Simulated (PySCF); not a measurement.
Gas-phase reaction: Si2N + 5 NH = 6 N + Si2H5

Computed with PySCF (xtb for GFN2) and rigid-rotor harmonic-oscillator thermochemistry at 1 bar. † marks an energy on the PBE0/def2-TZVP geometry and frequencies; other levels use their own. Open shells (unrestricted): Si2N (multiplicity 2, electronic degeneracy 4), NH (multiplicity 3), N (multiplicity 4), Si2H5 (multiplicity 2). GFN2 has no spin-polarisation term. Spin-orbit splitting is ignored; it lowers the true energy and changes the entropy of Si2N. Si2H5: computed as isolated molecules; such fragments, hydroxides, amides, oligomers or adducts are transient or little studied in the gas. The harmonic model lacks anharmonicity and excited electronic states, which grow with temperature; levels with a mode under 35 cm⁻¹ are left out. Internal rotation in Si2H5 is treated as a harmonic vibration of one conformer, which makes the entropy rough.

```csv
level,"ΔE electronic, kJ","ΔH°(298 K), kJ","ΔS°(298 K), J/K","ΔG°(1000 K), kJ"
BLYP/def2-TZVP†,1081,1070,47,1013
GFN2-xTB,1889,1874,47,1815
M06-2X/def2-TZVP†,900,890,47,833
PBE/def2-SVP,1032,1023,48,964
r2SCAN/def2-TZVP†,879,868,47,811
ωB97M-V/def2-TZVP†,928,918,47,861
ωB97X-V/def2-TZVP†,885,874,47,817
```
ΔH° is lowest at r2SCAN/def2-TZVP† and highest at GFN2-xTB. No reference value is set beside these.
